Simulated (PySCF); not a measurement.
Gas-phase reaction: 4 C2H2 (acetylene) + 4 C3H8 = 5 C4H8 (trans-2-butene)

Computed with PySCF (xtb for GFN2) and rigid-rotor harmonic-oscillator thermochemistry at 1 bar. Table values come from the NASA 1993 polynomials. † marks an energy on the PBE0/def2-TZVP geometry and frequencies; other levels use their own. All species are closed-shell singlets. The table's entry may be an old estimate for C4H8 (trans-2-butene) (not checked at source).

GFN2-xTB gives ΔH°(298 K) = -582.9 kJ.

Question: What does LDA/def2-TZVP† give, and where does the table lie?

Answer: LDA/def2-TZVP†: -763.4 kJ. Table: -549.1 kJ.
